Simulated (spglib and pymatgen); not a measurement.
Space group P4₂/mnm (No. 136); a = b = 7.2068 Å, c = 3.7395 Å, α = β = γ = 90.00°

```csv
atom,site,symmetry,x,y,z
Y,2b,m.mm,0.0000,0.0000,0.5000
Ni,8i,m..,0.0883,0.3469,0.0000
As,4g,m.2m,0.2817,0.2817,0.5000
```

**Question.** What layers does a cut along (101) meet, and what is the surface unit cell?

**Answer.** Surface mesh 7.207 Å × 8.119 Å, angle 90.0°, area 58.51 Å². The stacking repeats (up to a lateral shift) every 3.319 Å. Layers (atoms within 0.1 Å grouped), per mesh:

```json
[
 {"layer": "1", "height (Å)": "0.00", "atoms": "Ni2", "gap to next (Å)": "0.43"},
 {"layer": "2", "height (Å)": "0.43", "atoms": "As2", "gap to next (Å)": "0.43"},
 {"layer": "3", "height (Å)": "0.86", "atoms": "Ni2", "gap to next (Å)": "0.51"},
 {"layer": "4", "height (Å)": "1.37", "atoms": "Y2", "gap to next (Å)": "0.51"},
 {"layer": "5", "height (Å)": "1.87", "atoms": "Ni2", "gap to next (Å)": "0.43"},
 {"layer": "6", "height (Å)": "2.30", "atoms": "As2", "gap to next (Å)": "0.43"},
 {"layer": "7", "height (Å)": "2.73", "atoms": "Ni2", "gap to next (Å)": "0.59"}
]
```

Coordinates from mp-1104069 of the Materials Project (computed, not measured). (spglib and pymatgen; tolerance 0.01 Å.)
